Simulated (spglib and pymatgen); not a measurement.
# LaGe3Ir: a form to analyse

Space group I4mm (No. 107); a = 4.4472 Å, b = 4.4472 Å, c = 10.1035 Å, α = 90.00°, β = 90.00°, γ = 90.00°

```json
[
 {"atom": "La", "site": "2a", "symmetry": "4mm", "x": "0.0000", "y": "0.0000", "z": "0.5785"},
 {"atom": "Ge", "site": "4b", "symmetry": "2mm.", "x": "0.0000", "y": "0.5000", "z": "0.3426"},
 {"atom": "Ge", "site": "2a", "symmetry": "4mm", "x": "0.0000", "y": "0.0000", "z": "0.0005"},
 {"atom": "Ir", "site": "2a", "symmetry": "4mm", "x": "0.0000", "y": "0.0000", "z": "0.2388"}
]
```

Question: Compute the powder pattern for Mo Kα radiation (λ = 0.71073 Å).

Answer: Simulated powder pattern, Mo Kα, λ = 0.71073 Å (kinematic, ideal powder, no thermal factors, no anomalous dispersion; the 30 strongest lines at most, above 1 %, up to 2θ = 45°):

```tsv
2θ (°)	I/Imax (%)	hkl
8.07	10	(002)
10.02	45	(101)
12.98	45	(110)
15.21	100	(103)
15.30	74	(112)
16.18	9.0	(004)
18.39	90	(200)
20.79	42	(114)
20.98	15	(211)
22.28	25	(105)
23.95	60	(213)
24.59	11	(204)
26.12	34	(220)
27.70	27	(116)
29.04	23	(215)
29.27	10	(310)
30.37	15	(303)
30.41	21	(312)
33.62	20	(314)
34.59	6.6	(305)
35.74	18	(323)
37.28	11	(400)
37.76	9.7	(208)
38.11	9.2	(109)
38.44	19	(316)
39.45	8.6	(325)
40.48	12	(413)
41.88	15	(420)
42.31	6.6	(228)
42.63	13	(219)
```

Structure: Materials Project mp-20910, relaxed with DFT. (spglib and pymatgen; tolerance 0.01 Å.)
